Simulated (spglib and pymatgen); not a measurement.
Space group Amm2 (No. 38); a = 4.0788 Å, b = 4.0528 Å, c = 21.3899 Å, α = β = γ = 90.00°

```tsv
atom	site	symmetry	x	y	z
Dy	2a	mm2	0.0000	0.0000	0.9954
Dy	2a	mm2	0.0000	0.0000	0.3307
Cu	2b	mm2	0.5000	0.5000	0.2759
Ge	2a	mm2	0.0000	0.0000	0.7148
Ge	2a	mm2	0.0000	0.0000	0.5983
Ge	2b	mm2	0.5000	0.5000	0.9568
Ge	2b	mm2	0.5000	0.5000	0.3844
Ge	2b	mm2	0.5000	0.5000	0.5977
Ge	2b	mm2	0.5000	0.5000	0.7150
```

Problem. Generate every atomic position in the conventional cell.

Solution. 18 atoms, in fractional coordinates:

| atom | x | y | z |
|---|---|---|---|
| Dy | 0.0000 | 0.0000 | 0.9954 |
| Dy | 0.0000 | 0.5000 | 0.4954 |
| Dy | 0.0000 | 0.0000 | 0.3307 |
| Dy | 0.0000 | 0.5000 | 0.8307 |
| Cu | 0.5000 | 0.0000 | 0.7759 |
| Cu | 0.5000 | 0.5000 | 0.2759 |
| Ge | 0.0000 | 0.0000 | 0.7148 |
| Ge | 0.0000 | 0.5000 | 0.2148 |
| Ge | 0.0000 | 0.0000 | 0.5983 |
| Ge | 0.0000 | 0.5000 | 0.0983 |
| Ge | 0.5000 | 0.0000 | 0.4568 |
| Ge | 0.5000 | 0.5000 | 0.9568 |
| Ge | 0.5000 | 0.0000 | 0.8844 |
| Ge | 0.5000 | 0.5000 | 0.3844 |
| Ge | 0.5000 | 0.0000 | 0.0977 |
| Ge | 0.5000 | 0.5000 | 0.5977 |
| Ge | 0.5000 | 0.0000 | 0.2150 |
| Ge | 0.5000 | 0.5000 | 0.7150 |

Structure: Materials Project mp-1095027, relaxed with DFT. Analysis: spglib and pymatgen, 0.01 Å.
